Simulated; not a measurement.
Input file for the program: R-B3LYP-D3(BJ)/def2-TZVP on CH6AlNO (SMILES C[NH][AlH][OH]).

Input for the program:
```yaml
crystal:
  periodic: [false, false, false]
  atoms:
    - {symbol: C, position_ang: [-1.65903268, -0.28996490, -0.16798925]}
    - {symbol: N, position_ang: [-0.25795297, -0.55334402, 0.12412903]}
    - {symbol: Al, position_ang: [1.09402522, 0.61121105, -0.01074047]}
    - {symbol: O, position_ang: [2.66113583, 0.26632027, 0.32713870]}
    - {symbol: H, position_ang: [-2.03371137, -0.93470062, -0.97038886]}
    - {symbol: H, position_ang: [-2.29140727, -0.43618485, 0.71433050]}
    - {symbol: H, position_ang: [-1.75603203, 0.74726638, -0.48970437]}
    - {symbol: H, position_ang: [-0.12818543, -1.51407910, 0.42574523]}
    - {symbol: H, position_ang: [0.80139719, 2.02432397, -0.46737302]}
    - {symbol: H, position_ang: [3.56976350, 0.07915183, 0.51485251]}
basis:
  gaussian:
    orbitals: def2-TZVP
hamiltonian:
  xc: b3lyp
  dispersion: d3bj
relax: {f_tol: 0.003, max_steps: 120}
scf: {lower_state_search: off}
```

Program output:

```
WARN dft: RAYON_NUM_THREADS=1 ignored (pool sized by the plan → 1); use --threads N
Functional definition: B3LYP
these checks for a lower state are left out or cut short: stability, starts, cluster_reference, orbital_swaps, neighbouring_geometries, increment
integrals: 0.07 GiB planned
1009 factors; their error is unknown
mean field: 0.66 GiB planned
mean field evaluation 1: about -11258.4780 eV, gradient 9.1e1 eV
mean field evaluation 2: about -11222.2698 eV, gradient 1.5e2 eV
mean field evaluation 4: about -11273.6053 eV, gradient 1.0e1 eV
mean field evaluation 8: about -11273.8064 eV, gradient 1.5e-1 eV
mean field evaluation 16: about -11273.8127 eV, gradient 1.8e-4 eV
mean field -11273.81269780 eV, -414.3049749795 hartree, gradient 4.5e-6 eV, S^2 0.000000; 0 other end points of the search recorded, 0 dependent functions left out
the calculation of the forces begins
reference -11273.81298334 eV, -414.3049854727 hartree; 20, 20 occupied and 146, 146 virtual orbitals, 1009 factors
relax step   1: F+E_penalty+E_count = -11274.08590935 eV  Δ(F+E_penalty+E_count) = +0.000e0 eV  max|allowed force component| = 7.923e-1 eV/Å  Δτ_max = 0.0000 Å  (17 SCF iters, accepted)
these checks for a lower state are left out or cut short: stability, starts, cluster_reference, orbital_swaps, neighbouring_geometries, increment
integrals: 0.07 GiB planned
1009 factors; their error is unknown
mean field: 0.66 GiB planned
mean field -11273.86393481 eV, -414.3068579049 hartree, gradient 2.1e-6 eV, S^2 0.000000; 0 other end points of the search recorded, 0 dependent functions left out
the calculation of the forces begins
reference -11273.86422037 eV, -414.3068683991 hartree; 20, 20 occupied and 146, 146 virtual orbitals, 1009 factors
relax step   2: F+E_penalty+E_count = -11274.13721704 eV  Δ(F+E_penalty+E_count) = -5.131e-2 eV  max|allowed force component| = 4.300e-1 eV/Å  Δτ_max = 0.0651 Å  (21 SCF iters, accepted)
these checks for a lower state are left out or cut short: stability, starts, cluster_reference, orbital_swaps, neighbouring_geometries, increment
integrals: 0.07 GiB planned
1009 factors; their error is unknown
mean field: 0.66 GiB planned
mean field evaluation 32: about -11273.8741 eV, gradient 4.5e-3 eV
mean field -11273.87407054 eV, -414.3072303860 hartree, gradient 2.0e-6 eV, S^2 0.000000; 0 other end points of the search recorded, 0 dependent functions left out
the calculation of the forces begins
reference -11273.87435582 eV, -414.3072408699 hartree; 20, 20 occupied and 146, 146 virtual orbitals, 1009 factors
relax step   3: F+E_penalty+E_count = -11274.14795614 eV  Δ(F+E_penalty+E_count) = -1.074e-2 eV  max|allowed force component| = 6.487e-2 eV/Å  Δτ_max = 0.0525 Å  (21 SCF iters, accepted)
these checks for a lower state are left out or cut short: stability, starts, cluster_reference, orbital_swaps, neighbouring_geometries, increment
integrals: 0.07 GiB planned
1009 factors; their error is unknown
mean field: 0.66 GiB planned
mean field -11273.87465903 eV, -414.3072520128 hartree, gradient 2.0e-6 eV, S^2 0.000000; 0 other end points of the search recorded, 0 dependent functions left out
the calculation of the forces begins
reference -11273.87494438 eV, -414.3072624989 hartree; 20, 20 occupied and 146, 146 virtual orbitals, 1009 factors
relax step   4: F+E_penalty+E_count = -11274.14851480 eV  Δ(F+E_penalty+E_count) = -5.587e-4 eV  max|allowed force component| = 4.851e-2 eV/Å  Δτ_max = 0.0122 Å  (22 SCF iters, accepted)
these checks for a lower state are left out or cut short: stability, starts, cluster_reference, orbital_swaps, neighbouring_geometries, increment
integrals: 0.07 GiB planned
1009 factors; their error is unknown
mean field: 0.66 GiB planned
mean field -11273.87514469 eV, -414.3072698602 hartree, gradient 2.0e-6 eV, S^2 0.000000; 0 other end points of the search recorded, 0 dependent functions left out
the calculation of the forces begins
reference -11273.87543018 eV, -414.3072803518 hartree; 20, 20 occupied and 146, 146 virtual orbitals, 1009 factors
relax step   5: F+E_penalty+E_count = -11274.14881536 eV  Δ(F+E_penalty+E_count) = -3.006e-4 eV  max|allowed force component| = 3.468e-2 eV/Å  Δτ_max = 0.0175 Å  (21 SCF iters, accepted)
these checks for a lower state are left out or cut short: stability, starts, cluster_reference, orbital_swaps, neighbouring_geometries, increment
integrals: 0.07 GiB planned
1009 factors; their error is unknown
mean field: 0.66 GiB planned
mean f
[...]
, neighbouring_geometries, increment
integrals: 0.07 GiB planned
1009 factors; their error is unknown
mean field: 0.66 GiB planned
mean field -11273.97181924 eV, -414.3108225845 hartree, gradient 1.7e-6 eV, S^2 0.000000; 0 other end points of the search recorded, 0 dependent functions left out
the calculation of the forces begins
reference -11273.97210329 eV, -414.3108330232 hartree; 20, 20 occupied and 146, 146 virtual orbitals, 1009 factors
relax step  20: F+E_penalty+E_count = -11274.24590733 eV  Δ(F+E_penalty+E_count) = -7.228e-2 eV  max|allowed force component| = 5.362e-1 eV/Å  Δτ_max = 0.2000 Å  (26 SCF iters, accepted)
these checks for a lower state are left out or cut short: stability, starts, cluster_reference, orbital_swaps, neighbouring_geometries, increment
integrals: 0.07 GiB planned
1009 factors; their error is unknown
mean field: 0.66 GiB planned
mean field evaluation 160: about -11273.9898 eV, gradient 1.3e-6 eV
mean field -11273.98979251 eV, -414.3114830898 hartree, gradient 1.5e-6 eV, S^2 0.000000; 0 other end points of the search recorded, 0 dependent functions left out
the calculation of the forces begins
reference -11273.99007604 eV, -414.3114935095 hartree; 20, 20 occupied and 146, 146 virtual orbitals, 1009 factors
relax step  21: F+E_penalty+E_count = -11274.26539480 eV  Δ(F+E_penalty+E_count) = -1.949e-2 eV  max|allowed force component| = 2.948e-1 eV/Å  Δτ_max = 0.2000 Å  (20 SCF iters, accepted)
these checks for a lower state are left out or cut short: stability, starts, cluster_reference, orbital_swaps, neighbouring_geometries, increment
integrals: 0.07 GiB planned
1009 factors; their error is unknown
mean field: 0.66 GiB planned
mean field -11274.00337325 eV, -414.3119821731 hartree, gradient 1.2e-6 eV, S^2 0.000000; 0 other end points of the search recorded, 0 dependent functions left out
the calculation of the forces begins
reference -11274.00365533 eV, -414.3119925391 hartree; 20, 20 occupied and 146, 146 virtual orbitals, 1009 factors
relax step  22: F+E_penalty+E_count = -11274.27788524 eV  Δ(F+E_penalty+E_count) = -1.249e-2 eV  max|allowed force component| = 9.853e-2 eV/Å  Δτ_max = 0.1045 Å  (21 SCF iters, accepted)
these checks for a lower state are left out or cut short: stability, starts, cluster_reference, orbital_swaps, neighbouring_geometries, increment
integrals: 0.07 GiB planned
1009 factors; their error is unknown
mean field: 0.66 GiB planned
mean field -11274.00362487 eV, -414.3119914198 hartree, gradient 1.6e-6 eV, S^2 0.000000; 0 other end points of the search recorded, 0 dependent functions left out
the calculation of the forces begins
reference -11274.00390708 eV, -414.3120017909 hartree; 20, 20 occupied and 146, 146 virtual orbitals, 1009 factors
relax step  23: F+E_penalty+E_count = -11274.27769135 eV  Δ(F+E_penalty+E_count) = +1.939e-4 eV  max|allowed force component| = 1.216e-1 eV/Å  Δτ_max = 0.0257 Å  (21 SCF iters, rejected (line search))
these checks for a lower state are left out or cut short: stability, starts, cluster_reference, orbital_swaps, neighbouring_geometries, increment
integrals: 0.07 GiB planned
1009 factors; their error is unknown
mean field: 0.66 GiB planned
mean field -11274.00414631 eV, -414.3120105826 hartree, gradient 1.6e-6 eV, S^2 0.000000; 0 other end points of the search recorded, 0 dependent functions left out
the calculation of the forces begins
reference -11274.00442846 eV, -414.3120209513 hartree; 20, 20 occupied and 146, 146 virtual orbitals, 1009 factors
relax step  24: F+E_penalty+E_count = -11274.27850274 eV  Δ(F+E_penalty+E_count) = -6.175e-4 eV  max|allowed force component| = 2.111e-2 eV/Å  Δτ_max = 0.0128 Å  (21 SCF iters, accepted)
these checks for a lower state are left out or cut short: stability, starts, cluster_reference, orbital_swaps, neighbouring_geometries, increment
integrals: 0.07 GiB planned
1009 factors; their error is unknown
mean field: 0.66 GiB planned
mean field -11274.00425032 eV, -414.3120144046 hartree, gradient 1.6e-6 eV, S^2 0.000000; 0 other end points of the search recorded, 0 dependent functions left out
the calculation of the forces begins
reference -11274.00453250 eV, -414.3120247747 hartree; 20, 20 occupied and 146, 146 virtual orbitals, 1009 factors
relax step  25: F+E_penalty+E_count = -11274.27856609 eV  Δ(F+E_penalty+E_count) = -6.335e-5 eV  max|allowed force component| = 1.575e-3 eV/Å  Δτ_max = 0.0076 Å  (22 SCF iters, accepted)
these checks for a lower state are left out or cut short: stability, starts, cluster_reference, orbital_swaps, neighbouring_geometries, increment
integrals: 0.07 GiB planned
1009 factors; their error is unknown
mean field: 0.66 GiB planned
mean field evaluation 192: about -11274.0041 eV, gradient 3.6e-1 eV
mean field -11274.00426188 eV, -414.3120148294 hartree, gradient 1.6e-6 eV, S^2 0.000000; 0 other end points of the search recorded, 0 dependent functions left out
the calculation of the forces begins
reference -11274.00454407 eV, -414.3120251997 hartree; 20, 20 occupied and 146, 146 virtual orbitals, 1009 factors
relax step  26: F+E_penalty+E_count = -11274.27857037 eV  Δ(F+E_penalty+E_count) = -4.280e-6 eV  max|allowed force component| = 3.163e-3 eV/Å  Δτ_max = 0.0027 Å  (23 SCF iters, accepted)
these checks for a lower state are left out or cut short: stability, starts, cluster_reference, orbital_swaps, neighbouring_geometries, increment
integrals: 0.07 GiB planned
1009 factors; their error is unknown
mean field: 0.66 GiB planned
mean field -11274.00426258 eV, -414.3120148554 hartree, gradient 1.6e-6 eV, S^2 0.000000; 0 other end points of the search recorded, 0 dependent functions left out
the calculation of the forces begins
reference -11274.00454477 eV, -414.3120252257 hartree; 20, 20 occupied and 146, 146 virtual orbitals, 1009 factors
relax step  27: F+E_penalty+E_count = -11274.27856968 eV  Δ(F+E_penalty+E_count) = +6.982e-7 eV  max|allowed force component| = 4.197e-3 eV/Å  Δτ_max = 0.0020 Å  (23 SCF iters, rejected (line search))
these checks for a lower state are left out or cut short: stability, starts, cluster_reference, orbital_swaps, neighbouring_geometries, increment
integrals: 0.07 GiB planned
1009 factors; their error is unknown
mean field: 0.66 GiB planned
mean field -11274.00426298 eV, -414.3120148700 hartree, gradient 1.6e-6 eV, S^2 0.000000; 0 other end points of the search recorded, 0 dependent functions left out
the calculation of the forces begins
reference -11274.00454517 eV, -414.3120252402 hartree; 20, 20 occupied and 146, 146 virtual orbitals, 1009 factors
relax step  28: F+E_penalty+E_count = -11274.27857187 eV  Δ(F+E_penalty+E_count) = -1.498e-6 eV  max|allowed force component| = 3.941e-4 eV/Å  Δτ_max = 0.0010 Å  (23 SCF iters, accepted)
Total energy: -11274.27885406 eV, -414.3221059060 hartree
Atom 0 at    -1.652105    -0.283404    -0.168344 Å, force     0.000198    -0.000070     0.000015 eV/Å
Atom 1 at    -0.254567    -0.555159     0.133782 Å, force     0.000067     0.000210    -0.000240 eV/Å
Atom 2 at     1.116764     0.548964     0.002170 Å, force    -0.000315     0.000394     0.000109 eV/Å
Atom 3 at     2.641247    -0.074599     0.433859 Å, force     0.000130    -0.000388     0.000095 eV/Å
Atom 4 at    -2.038425    -0.928880    -0.964807 Å, force     0.000051    -0.000040     0.000205 eV/Å
Atom 5 at    -2.298681    -0.409294     0.707034 Å, force    -0.000067     0.000079     0.000058 eV/Å
Atom 6 at    -1.764658     0.748680    -0.506603 Å, force     0.000121    -0.000034    -0.000158 eV/Å
Atom 7 at    -0.109857    -1.502592     0.451822 Å, force    -0.000016    -0.000170    -0.000037 eV/Å
Atom 8 at     0.905671     2.027490    -0.492204 Å, force    -0.000028    -0.000071     0.000060 eV/Å
Atom 9 at     3.454610     0.428795     0.403291 Å, force    -0.000140     0.000089    -0.000108 eV/Å
Dipole moment:    -0.031589     0.046487    -0.019461 e Å
Checks for a lower state left out: stability, starts, cluster_reference, orbital_swaps, neighbouring_geometries, increment
```

The run converged.

Cost: about 80 core-seconds (a rough figure).
